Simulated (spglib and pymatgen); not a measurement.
## Pr5Zr3(Ni4As3)4: one structure

A powder of Pr5Zr3(Ni4As3)4 is hexagonal.

Simulated powder pattern, Cu Kα, λ = 1.54184 Å (kinematic, ideal powder, no thermal factors, no anomalous dispersion; the 18 strongest lines at most, above 1 %, up to 2θ = 90°):

```tsv
2θ (°)	I/Imax (%)
28.98	13
30.82	10
32.91	29
35.85	100
36.78	66
37.08	27
40.60	15
43.62	13
45.20	43
45.45	16
46.73	16
48.23	10
49.21	27
55.26	21
59.84	13
62.36	14
66.04	10
69.02	19
```

**Question.** Index the lines and give the lattice centring and cell parameters.

**Answer.** Centring P, a = 12.8291 Å, b = 12.8291 Å, c = 4.0120 Å, α = 90.00°, β = 90.00°, γ = 120.00°. Lines: 28.98° (3 1 -4 0), 30.82° (2 1 -3 1), 32.91° (3 0 -3 1), 35.85° (2 2 -4 1), 36.78° (3 1 -4 1), 37.08° (4 1 -5 0), 40.60° (5 0 -5 0), 43.62° (4 1 -5 1), 45.20° (0002), 45.45° (5 1 -6 0), 46.73° (5 0 -5 1), 48.23° (3 3 -6 1)+(2 0 -2 2), 49.21° (6 0 -6 0), 55.26° (4 3 -7 1), 59.84° (4 1 -5 2), 62.36° (5 0 -5 2)+(4 4 -8 1), 66.04° (5 1 -6 2), 69.02° (6 0 -6 2). The structure behind the pattern has space group P-62m (No. 189); the lines alone need not fix it.

Coordinates from mp-1196188 of the Materials Project (computed, not measured). (spglib and pymatgen; tolerance 0.01 Å.)
